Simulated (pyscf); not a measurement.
Four-centre exchange: H₂N–SiH₂–NH₂ + NH₃ → H₂N–SiH(NH₂)–NH₂ + H₂

Gas phase, singlet surface, charge 0. Bonds broken: Si2–H6, N10–H11. Bonds formed: Si2–N10, H6–H11. Structures and frequencies: ωB97X-D3(BJ)/def2-SVP in PySCF.

Transition state (Å):

```xyz
13

N     -2.1576    -0.0423     1.1213
Si    -0.6517     0.4721     0.4598
N     -0.1666     1.0046    -1.1057
H     -2.3765    -1.0322     1.1506
H     -2.9761     0.5535     1.1259
H     -1.4283     2.2425     0.5976
H      0.0861    -0.8475     0.4989
H      0.2260     0.3362    -1.7598
H     -0.5814     1.8128    -1.5528
N      0.2959     1.4436     1.7634
H     -0.5771     2.2021     1.3397
H      0.2060     1.1142     2.7248
H      1.2648     1.6713     1.5395
```

One imaginary mode, 1370i cm⁻¹; descent along it reached the two sides named, in the forms told below.

| bond | change | reactant side (Å) | saddle | product side |
|---|---|---|---|---|
| Si2–H6 | breaks | 1.527 | 1.938 | 3.9 |
| N10–H11 | breaks | 1.021 | 1.232 | 2.562 |
| Si2–N10 | forms | 2.220 | 1.882 | 1.730 |
| H6–H11 | forms | 2.466 | 1.130 | 0.764 |

Electronic energies relative to the separated reactants (kJ/mol):

| level | barrier | reaction energy | reverse barrier |
|---|---|---|---|
| ωB97X-D3(BJ)/def2-TZVP | 122.1 | -52.9 | 175.0 |
| PBE/def2-TZVP | 106.6 | -44.2 | 150.8 |
| r²SCAN/def2-TZVP | 110.8 | -53.7 | 164.5 |
| B3LYP-D3(BJ)/def2-TZVP | 124.5 | -50.4 | 174.9 |
| PBE0-D3(BJ)/def2-TZVP | 109.7 | -47.7 | 157.4 |
| M06-2X/def2-TZVP | 123.8 | -62.1 | 185.9 |
| ωB97M-D3(BJ)/def2-TZVP | 120.7 | -51.0 | 171.7 |
| HF/def2-TZVP | 204.2 | -36.7 | 240.9 |

With ωB97M-D3(BJ)/def2-TZVP energies and thermal terms (ideal gas, 1 atm, RRHO with modes under 100 cm⁻¹ raised to 100, one conformer, R ln 2 for rigid chiral ones), in kJ/mol:

| T (K) | ΔH‡ | ΔG‡ | ΔH | ΔG |
|---|---|---|---|---|
| 298 | 113.8 | 162.8 | -64.2 | -54.4 |
| 600 | 114.1 | 212.7 | -58.1 | -47.0 |
| 900 | 117.1 | 261.5 | -53.4 | -42.5 |
| 1200 | 120.8 | 309.0 | -50.0 | -39.4 |

On the reactant side the descent ends in an adduct with a N–Si contact, 31.9 kJ/mol over the separated species and 90.2 kJ/mol under the saddle at ωB97X-D3(BJ)/def2-TZVP. What is counted as formed (N–Si) is already present as a longer contact in the reactant adduct; forming that adduct is a step of its own. At the saddle there is also a short H–Si contact that neither side keeps. One saddle was located; it need not be the lowest between these sides.
